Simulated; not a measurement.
1 ML Ni on Ir(111), fcc site, 2 substrate layers: J_ij.

Method: PBE; plane-wave spin-polarised DFT, collinear, PAW, exchange couplings from one run's states; PAW set soft_1. Settings: cutoff 420 eV, 14×14×1 k-mesh, Fermi-Dirac occupations, smearing width 0.1 eV, search for lower states off, 22×22×1 mesh for the sums, bands up to c52, rigid moments, strain 0.01, strain kind isotropic, PAW set soft 1, starting moments 0 0 0.5 μB. The run is spin-polarised, with a total moment of 0.65 μB a cell. The program's warnings: structure snapped to symmetry. Functional: PBE. The state is ferromagnetic and need not be the lowest. Couplings at rigid moments, which can miss size and sign. Moments collapse or turn in other orders of this system. The program's own search for lower states was off in the run that this rests on.

Table of the J_ij, nearest shells first. Convention: E = -sum over ordered pairs i != j of J_ij e_i.e_j, unit vectors, each pair twice; J > 0 favours parallel moments.

| from | to | distance (Å) | count | J_ij (meV) |
| --- | --- | --- | --- | --- |
| Ni3 | Ni | 2.74 | 6 | 2.54 |
| Ni3 | Ni | 4.74 | 6 | 0.0408 |
| Ni3 | Ni | 5.47 | 6 | 0.196 |
| Ni3 | Ni | 7.24 | 12 | -6.9e-4 |

In doubt: couplings from runs with rigid moments are approximate, which bears on exchange couplings and what follows from them.

What are the main numbers here, and why do they look so?

The largest J_ij, 2.54 meV, joins Ni and Ni at 2.74 Å; values above a tenth of it reach out to 2.74 Å. The strongest coupling is positive, which favours parallel moments, and the two atoms that it joins are parallel in this run.

Wall times in the study that this comes from, which may hold more runs than are used here (NiIr2), all on 4 threads of Arm Neoverse V1, shared host:

| run | level | atoms | k-mesh | cutoff | runs | wall time |
| --- | --- | --- | --- | --- | --- | --- |
| SCF | PBE, spin-polarised | 3 | 14×14×1 | 420 eV | 1 | 10 s |
| SCF | PBE, spin-polarised | 6 | 14×7×1 | 420 eV | 1 | 32 s |
| SCF, exchange couplings and bands, from a saved state | PBE, spin-polarised | 3 | 14×14×1 | 420 eV | 4 | 47 s to 4 min each |
| SCF and magnetic anisotropy, from a saved state | PBE, spin-polarised | 3 | 14×14×1 | 420 eV | 1 | 70 s |
| SCF, exchange couplings and bands | PBE, spin-polarised | 3 | 14×14×1 | 420 eV | 6 | 48 to 58 s each |
| SCF, exchange couplings and bands, from a saved state (altered settings) | r2SCAN, spin-polarised | 3 | 7×7×1 | 500 eV | 1 | 78 s |

Each time is that of one step. Some steps read the files of earlier runs, which need not all be listed here.

[Hosts, paths, dates, database ids (printed as entryN), source tags and the programs' standing remarks are cut or masked in the printed files.]

[Where a cell is said to come from a database of computed structures, the database is the Materials Project.]
